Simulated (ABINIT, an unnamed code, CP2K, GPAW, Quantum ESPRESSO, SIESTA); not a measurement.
## One structure in several programs: TaCu3Se3S (P1, 8 atoms in the cell)

Self-consistent single point.

```
TaCu3Se3S
1.0
    3.98575     2.30117     3.30573
   -3.98575     2.30117     3.30573
    0.00000    -4.60235     3.30573
Ta Cu Se S
1 3 3 1
Direct
  0.99520   0.99905   0.00205
  0.49948   0.00949   0.99662
  0.00885   0.49481   0.00611
  0.00301   0.00241   0.49931
  0.75396   0.75490   0.25435
  0.25978   0.75166   0.75145
  0.74822   0.25107   0.75884
  0.23149   0.23661   0.23126
```

Shared settings, as the unnamed code writes them: kpoints.mp_grid.grid = 2 2 2; scf.occupations.method = fixed. Potentials and cutoffs stand in the table.

```tsv
code	model	pressure (GPa)	largest force (eV/Å)	gap on the mesh (eV)	cutoff
SIESTA	LDA PW92, numerical atomic orbitals DZP, PseudoDojo LDA standard norm-conserving potentials (rewritten from UPF to PSML)	-4.07	1.276	1.589	grid 400 Ry
CP2K	LDA (Pade form), GPW, DZVP-MOLOPT-SR-GTH basis, GTH-PADE potentials (GTH_POTENTIALS)	-4.02	1.055	1.647	grid 600 Ry
GPAW	LDA (Perdew-Wang 92), GPAW PAW datasets LDA (gpaw-data 1.0.1)	-4.57	0.951	1.529	850 eV
Quantum ESPRESSO	LDA (PZ), PSlibrary PAW (LDA) pseudopotentials	-4.69	0.970	1.534	55 Ry
ABINIT	LDA (PW92), PAW (JTH v2.0 LDA PAW)	-4.69	0.963	1.533	30 Ha
unnamed code	LDA (PW92), PAW files made with PBE	-4.67	0.951	1.535	420 eV
```

Size of the force on each atom (eV/Å): Sizes of forces hide their directions.

```csv
code,Ta1,Cu2,Cu3,Cu4,Se5,Se6,Se7,S8
SIESTA,1.276,0.689,0.110,0.361,0.930,0.211,1.027,0.459
CP2K,1.055,0.456,0.082,0.156,0.311,0.643,0.456,0.571
GPAW,0.951,0.428,0.087,0.157,0.113,0.837,0.353,0.619
Quantum ESPRESSO,0.970,0.446,0.070,0.174,0.129,0.826,0.361,0.644
ABINIT,0.963,0.434,0.068,0.171,0.127,0.829,0.355,0.613
unnamed code,0.951,0.420,0.077,0.158,0.119,0.836,0.342,0.601
```

Gaps are read on the mesh.

On the unnamed code's run: spin-orbit coupling is off.

The spread over the programs that give each value: pressure within 0.67 GPa; largest force within 0.325 eV/Å; gap on the mesh within 0.118 eV.

SIESTA and CP2K use small atom-centred bases, whose incompleteness enters pressures, forces and empty levels differently from a plane-wave cutoff. The unnamed code's pressure is given at a fixed set of plane waves, as the other plane-wave codes print theirs; with its correction for the finite basis it is -4.63 GPa. The same LDA comes in different parametrisations, which differ slightly. In the force vectors, SIESTA (by 0.859) and CP2K (by 0.207) lie more than 0.08 eV/Å from the median of the plane-wave programs.

The shared mesh is coarse (it stands for a supercell whose shortest vector is 11 Å), so the values are not converged in it.

The starting cell comes from a database of computed structures (which also holds hypothetical and non-ambient phases and stackings), without a prior relaxation at this level. Its atoms were displaced at random from the sites of space group no. 160.

Keys are those of the unnamed code.
